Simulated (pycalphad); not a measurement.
Source of the numbers: pycalphad with the COST 507 light-alloy database (1999); pressure 1 atm. The data set is of 1999 and partly superseded. Amounts are mole fractions of atoms.

### Question
Give the equilibrium state of Cu-1.76Cr (at.%) at 1275 K.

### Answer
```
T = 1275.00 K, P = 101325 Pa, N = 1 mol of atoms
G = -65087 J/mol, H = 27331 J/mol, S = 72.48 J/(mol K)  (SER reference)
chemical potentials (J/mol): Cu -65299, Cr -53267
phase             fraction      x(Cu)      x(Cr)
FCC_A1              0.9872     0.9951     0.0049
BCC_A2              0.0128   5.07e-09     1.0000
```

FCC_A1 is fcc; BCC_A2 is bcc.
